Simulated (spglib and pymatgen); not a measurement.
**Ba2ScO3F: a form to analyse**

A powder of Ba2ScO3F is tetragonal.

Simulated powder pattern, Cu Kα1, λ = 1.54056 Å (kinematic, ideal powder, no thermal factors, no anomalous dispersion; the 18 strongest lines at most, above 1 %, up to 2θ = 90°):

| 2θ (°) | I/Imax (%) |
|---|---|
| 22.32 | 39 |
| 26.17 | 23 |
| 29.09 | 100 |
| 30.35 | 81 |
| 39.52 | 20 |
| 40.49 | 51 |
| 43.45 | 43 |
| 49.38 | 10 |
| 50.77 | 11 |
| 51.43 | 15 |
| 51.86 | 15 |
| 53.14 | 38 |
| 60.18 | 11 |
| 60.30 | 11 |
| 63.13 | 13 |
| 69.90 | 13 |
| 71.64 | 13 |
| 77.73 | 14 |

Problem. Assign Miller indices and find the cell.

Solution. Centring I, a = 4.1620 Å, b = 4.1620 Å, c = 13.6115 Å, α = 90.00°, β = 90.00°, γ = 90.00°. Lines: 22.32° (101), 26.17° (004), 29.09° (103), 30.35° (110), 39.52° (105), 40.49° (114), 43.45° (200), 49.38° (211), 50.77° (116), 51.43° (204), 51.86° (107), 53.14° (213), 60.18° (215), 60.30° (206), 63.13° (220), 69.90° (217), 71.64° (310), 77.73° (314). The structure behind the pattern has space group I4mm (No. 107); the lines alone need not fix it.

The structure is the DFT-relaxed one (GGA, GGA+U or r2SCAN) of Materials Project entry mp-1228342. (spglib and pymatgen; tolerance 0.01 Å.)
